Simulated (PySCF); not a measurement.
Gas-phase reaction: 3 AlCl₂ + ClF → AlClF + 2 AlCl₃

Computed with PySCF and rigid-rotor harmonic-oscillator thermochemistry at 1 bar. Table values come from the NASA 1993 polynomials. After a fit of one offset per element over all species, the range-separated, M06-2X, PBE0/def2-QZVP and CCSD(T)/def2-TZVPP enthalpies, where run, lie to one side of the table for AlCl₂ (+44 kJ/mol), AlClF (+54 kJ/mol): a fault of the table's entry, another state or a shared error of the levels is possible; this was not checked at source. † marks an energy on the PBE0/def2-TZVP geometry and frequencies; other levels use their own. 6-31G* has spherical d functions here. Open shells (unrestricted): AlCl₂ (multiplicity 2), AlClF (multiplicity 2); the rest are closed-shell singlets. For this reaction the table lies outside the span of B3LYP, CCSD(T), M06-2X, MP2, PBE0, r2SCAN, ωB97M-V, ωB97X-V in their largest bases here; which side is off was not settled. The harmonic model lacks anharmonicity and excited electronic states, which grow with temperature; levels with a mode under 35 cm⁻¹ are left out. The table's entry may be an old estimate for AlCl₂, ClF, AlClF, AlCl₃ (not checked at source).

log10 K (1 bar standard state):

```json
[
 {"T (K)": "500", "table": "71.1", "BLYP/def2-TZVP†": "74.0", "HF/6-31G*": "75.4", "HF/def2-TZVP†": "76.6"},
 {"T (K)": "1200", "table": "24.6", "BLYP/def2-TZVP†": "25.7", "HF/6-31G*": "26.3", "HF/def2-TZVP†": "26.8"},
 {"T (K)": "1600", "table": "16.4", "BLYP/def2-TZVP†": "17.2", "HF/6-31G*": "17.6", "HF/def2-TZVP†": "18.0"},
 {"T (K)": "2000", "table": "11.5", "BLYP/def2-TZVP†": "12.1", "HF/6-31G*": "12.4", "HF/def2-TZVP†": "12.8"},
 {"T (K)": "2500", "table": "7.6", "BLYP/def2-TZVP†": "8.1", "HF/6-31G*": "8.3", "HF/def2-TZVP†": "8.6"}
]
```
Ten kJ in ΔG° is worth 1.04 decades in K at 500 K and 0.21 at 2500 K.
